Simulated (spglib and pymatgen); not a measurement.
Space group Pm-3m (No. 221); a = 6.421 Å, b = 6.421 Å, c = 6.421 Å, α = 90.00°, β = 90.00°, γ = 90.00°

```json
[
 {"atom": "Gd", "site": "3c", "symmetry": "4/mm.m", "x": "0.0000", "y": "0.5000", "z": "0.5000"},
 {"atom": "Ga", "site": "8g", "symmetry": ".3m", "x": "0.2076", "y": "0.2076", "z": "0.2076"},
 {"atom": "Ga", "site": "1b", "symmetry": "m-3m", "x": "0.5000", "y": "0.5000", "z": "0.5000"},
 {"atom": "Os", "site": "3d", "symmetry": "4/mm.m", "x": "0.0000", "y": "0.0000", "z": "0.5000"}
]
```

Question: Expand the sites to the full conventional cell.

Answer: 15 atoms, in fractional coordinates:

| atom | x | y | z |
|---|---|---|---|
| Gd | 0.0000 | 0.5000 | 0.5000 |
| Gd | 0.5000 | 0.0000 | 0.5000 |
| Gd | 0.5000 | 0.5000 | 0.0000 |
| Ga | 0.2076 | 0.2076 | 0.2076 |
| Ga | 0.2076 | 0.2076 | 0.7924 |
| Ga | 0.2076 | 0.7924 | 0.2076 |
| Ga | 0.2076 | 0.7924 | 0.7924 |
| Ga | 0.7924 | 0.2076 | 0.2076 |
| Ga | 0.7924 | 0.2076 | 0.7924 |
| Ga | 0.7924 | 0.7924 | 0.2076 |
| Ga | 0.7924 | 0.7924 | 0.7924 |
| Ga | 0.5000 | 0.5000 | 0.5000 |
| Os | 0.0000 | 0.0000 | 0.5000 |
| Os | 0.0000 | 0.5000 | 0.0000 |
| Os | 0.5000 | 0.0000 | 0.0000 |

Coordinates from mp-1212456 of the Materials Project (computed, not measured). (spglib and pymatgen; tolerance 0.01 Å.)
